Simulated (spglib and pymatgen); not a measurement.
**ZnPd2 in Pnma**

Space group Pnma (No. 62); a = 5.3576 Å, b = 4.1659 Å, c = 7.7500 Å, α = β = γ = 90.00°

| atom | site | symmetry | x | y | z |
|---|---|---|---|---|---|
| Zn | 4c | .m. | 0.1864 | 0.7500 | 0.4009 |
| Pd | 4c | .m. | 0.1733 | 0.7500 | 0.0695 |
| Pd | 4c | .m. | 0.4621 | 0.2500 | 0.2237 |

In the conventional cell, repeated periodically, the Zn atom at (0.1864, 0.7500, 0.4009) of the first cell is removed; no atom relaxes.

Question: What space group results, and how do the sites split?

Answer: Monoclinic, point group m (order 2, from 8), Pearson symbol mP11. Sites in one of the equivalent settings:

Space group Pm (No. 6); a = 5.358 Å, b = 4.166 Å, c = 7.750 Å, α = 90.00°, β = 90.00°, γ = 90.00°

```csv
atom,site,symmetry,x,y,z
Zn,1a,m,0.3136,0.0000,0.9009
Zn,1b,m,0.6864,0.5000,0.0991
Zn,1a,m,0.8136,0.0000,0.5991
Pd,1a,m,0.8267,0.0000,0.9305
Pd,1b,m,0.1733,0.5000,0.0695
Pd,1b,m,0.6733,0.5000,0.4305
Pd,1a,m,0.3267,0.0000,0.5695
Pd,1a,m,0.9620,0.0000,0.2763
Pd,1b,m,0.0380,0.5000,0.7237
Pd,1b,m,0.5380,0.5000,0.7763
Pd,1a,m,0.4621,0.0000,0.2237
```

Coordinates from mp-1103252 of the Materials Project (computed, not measured). Analysis: spglib and pymatgen, 0.01 Å.
